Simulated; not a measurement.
Consider Al vacancy in ScAl (Pm-3m), neutral cell. Calculation: PBE, PAW (plane waves to 420 eV).

Cell of 36 host sites held at the relaxed PBE lattice; a 2×2×3 k-point mesh shifted by half a step; Fermi-Dirac width 0.10 eV, spin-restricted; finite-size errors left in. Static, classical nuclei. Forms of the defect that were not tried may lie lower.

One image of a converged migration path:

```
Al17Sc18
1.0
   10.14140     0.00000     0.00000
    0.00000    10.14140     0.00000
    0.00000     0.00000     6.76093
Sc Al
18 17
Cartesian
  1.74946   1.94571   1.75580
  1.75318   1.90785   5.04249
  1.68956   5.06993   1.73398
  1.69759   5.06679   5.03357
  1.75165   8.18916   1.75611
  1.75582   8.22885   5.04207
  4.94105   1.58625   1.64786
  4.96219   1.58668   5.11317
  5.24561   5.06741   1.68525
  5.25473   5.06222   5.08988
  4.94258   8.54957   1.64943
  4.95983   8.55712   5.11422
  8.60803   1.57799   1.65455
  8.58970   1.57207   5.11005
  8.31926   5.07311   1.68249
  8.29726   5.06676   5.09389
  8.60225   8.55101   1.65596
  8.58818   8.56553   5.11074
  0.27252  -0.00518   3.38211
 -0.05307   3.48737  -0.00639
 -0.14918   3.48373   3.40184
 -0.05065   6.65048  -0.01052
 -0.14627   6.65379   3.40731
  0.93920  -0.00447   0.04449
  3.17347  -0.00158   3.38252
  3.47280   3.48816   0.00043
  3.55790   3.50889   3.39395
  3.47775   6.64718  -0.00307
  3.56227   6.62662   3.39841
  6.75919  -0.00065   0.01818
  6.76594  -0.00042   3.36709
  6.77759   3.17153   0.01805
  6.78134   3.15886   3.37311
  6.76997   6.96196   0.00903
  6.77342   6.97492   3.38094
```

Question: Which atoms (counted from 1) feel the largest forces?

Answer: 
```json
[
 {"atom": "24", "element": "Al", "Fx": "-1.92", "Fy": "0.00", "Fz (eV/Å)": "-0.03"},
 {"atom": "5", "element": "Sc", "Fx": "0.16", "Fy": "0.16", "Fz (eV/Å)": "-0.10"},
 {"atom": "1", "element": "Sc", "Fx": "0.16", "Fy": "-0.16", "Fz (eV/Å)": "-0.10"},
 {"atom": "2", "element": "Sc", "Fx": "0.15", "Fy": "-0.13", "Fz (eV/Å)": "0.08"},
 {"atom": "6", "element": "Sc", "Fx": "0.15", "Fy": "0.13", "Fz (eV/Å)": "0.08"}
]
```
